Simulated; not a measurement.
Defect: interstitial Na in CaWO4 (I4_1/a), charge state +1. These are PBE, PAW (plane waves to 420 eV) values and carry that method's errors.

Settings: 96 host sites, the relaxed PBE lattice, the Γ point alone, smearing 0.01 eV, spin-restricted, no image-charge correction. Energies are static. Spin-orbit coupling is left out. The charge state is imposed; whether it is stable for some Fermi level was not computed. Sites that were not tried may lie lower.

Image 3 of the converged band (one Na atom jumps by itself), 1.63 eV above the start, with the true forces in eV/Å:

```xyz
97
Lattice="10.608 0.000 0.000 0.000 10.608 0.000 0.000 0.000 11.521" Properties=species:S:1:pos:R:3:forces:R:3 pbc="T T T"
Ca     2.567    -0.063     2.779    0.0155    0.0823    0.0492
Ca     2.739     5.344     2.929   -0.0385   -0.0867    0.0124
Ca     7.866    -0.052     2.824    0.0074    0.0055   -0.0123
Ca     7.909     5.212     2.873    0.0114   -0.0067   -0.0229
Ca     2.680     2.659     0.003    0.0195    0.0015   -0.0219
Ca     2.626     7.952     0.014   -0.0006    0.0003    0.0155
Ca     7.792     2.635    -0.085    0.0252   -0.0054    0.0041
Ca     7.894     7.893     0.011   -0.0019    0.0050    0.0023
W     -0.174     2.473     2.346    0.1320    0.0404   -0.0483
W     -0.028     7.823     2.860    0.0208    0.0152   -0.0087
W      5.249     2.660     2.902   -0.0058   -0.0149   -0.0014
W      5.280     7.983     2.983    0.0117   -0.0097   -0.0092
W     -0.144    -0.084    -0.103    0.0097    0.0031    0.0102
W      0.019     5.221     0.060   -0.0007   -0.0156   -0.0049
W      5.205    -0.029    -0.049    0.0078    0.0036    0.0048
W      5.272     5.308    -0.015    0.0133    0.0091    0.0012
O      2.219     4.147     5.227   -0.0342   -0.1197   -0.1243
O      1.833     9.319     4.788    0.0055   -0.0087    0.0091
O      7.231     3.900     4.765    0.0193   -0.0125    0.0080
O      7.128     9.211     4.725    0.0163    0.0075    0.0128
O      3.890     1.877     2.001    0.0371    0.0058   -0.0219
O      4.007     7.200     1.988   -0.0108   -0.0205   -0.0002
O      9.055     1.640     1.504    0.0912    0.0042   -0.0063
O      9.322     6.986     1.875    0.0015    0.0114    0.0001
O      3.471     1.659     4.954    0.0581   -0.1084   -0.0534
O      3.512     6.834     4.800   -0.0067   -0.0200    0.0030
O      8.693     1.257     4.800    0.0527    0.0084   -0.0072
O      8.762     6.542     4.788    0.0030   -0.0074   -0.0020
O      1.311     3.377     1.804    0.0148    0.0567   -0.1118
O      1.228     8.695     1.909    0.0000    0.0157    0.0100
O      6.544     3.373     1.874    0.0206    0.0083   -0.0028
O      6.524     8.709     1.915   -0.0079    0.0007   -0.0004
O      0.475     1.126     3.378    0.1435    0.0937    0.0290
O      0.809     6.580     3.868   -0.0017    0.0130    0.0006
O      6.045     1.381     3.887    0.0331   -0.0085    0.0001
O      6.131     6.693     3.930    0.0048    0.0105    0.0023
O      1.078     0.845     0.851    0.0104    0.0119    0.0101
O      1.302     6.054     1.011   -0.0004    0.0249    0.0023
O      6.417     0.730     1.015    0.0201    0.0055   -0.0047
O      6.569     6.045     0.982    0.0050    0.0065    0.0009
O      4.594     4.037     3.857    0.0249   -0.0097    0.0083
O      4.484     9.345     3.873    0.0027   -0.0119    0.0085
O      9.796     3.587     3.602   -0.0232    0.0349   -0.0911
O      9.737     9.058     3.858    0.0101    0.0102    0.0022
O      4.037     4.531     1.032    0.0037   -0.0037   -0.0088
O      3.875     9.825     0.907    0.0076    0.0092    0.0108
O      9.402     4.272     1.033   -0.0022    0.0192   -0.0416
O      9.245     9.661     0.909   -0.0067   -0.0031    0.0047
Ca    -0.013     2.641     8.643    0.0243    0.0095    0.0188
Ca     0.018     7.954     8.666    0.0054    0.0012    0.0281
Ca     5.455     2.660     8.740   -0.0248    0.0074   -0.0083
Ca     5.352     8.009     8.646   -0.0057   -0.0053    0.0096
Ca    -0.123    -0.160     5.742   -0.0055   -0.1144    0.0230
Ca     0.088     5.454     5.916   -0.0017    0.1003    0.0139
Ca     5.354     0.068     5.767    0.0025   -0.0139   -0.0047
Ca     5.388     5.353     5.816    0.0027    0.0033   -0.0080
W      2.631     0.082     8.577    0.0234    0.0142   -0.0051
W      2.775     5.391     8.762   -0.0154   -0.0043    0.0041
W      7.983    -0.010     8.665   -0.0105    0.0014   -0.0104
W      8.047     5.325     8.710   -0.0050   -0.0111    0.0134
W      2.914     2.788     6.215    0.0721   -0.0602   -0.1525
W      2.681     8.080     5.788    0.0056   -0.0092   -0.0083
W      8.017     2.625     5.754   -0.0103    0.0080   -0.0003
W      7.960     7.908     5.666   -0.0272    0.0151   -0.0009
O      4.488     1.332    10.527    0.0102   -0.0008   -0.0049
O      4.500     6.663    10.589    0.0049   -0.0031   -0.0042
O      9.697     1.118    10.318    0.0035    0.0048   -0.0043
O      9.780     6.461    10.596   -0.0039    0.0095   -0.0163
O      1.555     4.492     7.790   -0.0236    0.0456   -0.0418
O      1.333     9.861     7.644   -0.0104   -0.0051   -0.0072
O      6.856     4.560     7.628    0.0169   -0.0070   -0.0049
O      6.687     9.857     7.670    0.0055    0.0010    0.0051
O      0.823     4.001    10.548    0.0081    0.0163   -0.0361
O      0.783     9.268    10.532   -0.0058    0.0138    0.0177
O      6.126     4.053    10.523    0.0023    0.0010   -0.0081
O      6.070     9.299    10.540   -0.0053    0.0009    0.0042
O      3.859     1.028     7.594    0.0219   -0.0159   -0.0071
O      4.000     6.235     7.741    0.0013   -0.0012   -0.0138
O      9.221     0.763     7.610    0.0125    0.0024   -0.0145
O      9.376     6.083     7.755   -0.0082    0.0014    0.0059
O      3.552     4.164     9.829   -0.0066   -0.0132   -0.0455
O      3.462     9.449     9.568   -0.0034    0.0003   -0.0046
O      8.769     3.956     9.640    0.0005   -0.0071   -0.0153
O      8.745     9.237     9.582   -0.0062    0.0066   -0.0003
O      4.255     3.636     7.085    0.0044   -0.0284   -0.0936
O      3.932     8.920     6.780    0.0102   -0.0007   -0.0006
O      9.419     3.414     6.601    0.0690   -0.0076   -0.0652
O      9.238     8.679     6.670   -0.0025   -0.0175    0.0081
O      1.828     1.301     9.609    0.0085    0.0004    0.0011
O      1.855     6.649     9.657    0.0068    0.0088    0.0002
O      7.125     1.243     9.646    0.0043    0.0059   -0.0058
O      7.170     6.600     9.635   -0.0057    0.0022    0.0003
O      1.395     1.945     6.817    0.0731   -0.0130    0.0233
O      1.416     7.229     6.751   -0.0039    0.0165    0.0086
O      6.724     1.917     6.784    0.0240   -0.0062   -0.0015
O      6.717     7.193     6.738   -0.0122   -0.0022    0.0036
Na     0.807     2.656     4.752   -0.9388   -0.0013    0.7887
```
